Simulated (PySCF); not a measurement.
Gas-phase reaction: 2 CF₃ + CH₂FCF₃ = 2 C₂HF₅

Energies from PySCF (xtb for GFN2), thermal terms from the rigid-rotor harmonic-oscillator model, ideal gas at 1 bar. † marks an energy on the PBE0/def2-TZVP geometry and frequencies; other levels use their own. MP2 and CCSD(T) freeze the core. 6-31G* has spherical d functions here. Open shells (unrestricted): CF₃ (multiplicity 2); the rest are closed-shell singlets. GFN2 has no spin-polarisation term. B3LYP is the form with VWN-RPA correlation. MP2 isn't extrapolated to the basis-set limit; its ΔH°(298 K) is -378.3 kJ in def2-SVP and -385.5 kJ in def2-TZVPP. CCSD(T) isn't extrapolated to the basis-set limit. The harmonic model lacks anharmonicity and excited electronic states, which grow with temperature; levels with a mode under 35 cm⁻¹ are left out. Internal rotation in CH₂FCF₃, C₂HF₅ is treated as a harmonic vibration of one conformer, which makes the entropy rough.

```tsv
level	ΔE electronic, kJ	ΔH°(298 K), kJ	ΔS°(298 K), J/K	ΔG°(800 K), kJ
B3LYP/def2-TZVP†	-352	-340	-179	-199
CCSD(T)/def2-SVP†	-386	-374	-179	-233
GFN2-xTB	-411	-402	-171	-267
HF/6-31G*	-296	-282	-182	-138
MP2/def2-SVP†	-390	-378	-179	-238
MP2/def2-TZVPP†	-398	-386	-179	-245
PBE/def2-SVP	-376	-365	-175	-227
PBE0/def2-QZVP†	-361	-349	-179	-208
PBE0/def2-SVP†	-380	-368	-179	-227
LDA/def2-TZVP†	-432	-420	-179	-279
ωB97M-V/def2-TZVP†	-401	-389	-179	-248
```
ΔH° is lowest at LDA/def2-TZVP† and highest at HF/6-31G*. No reference value is set beside these.
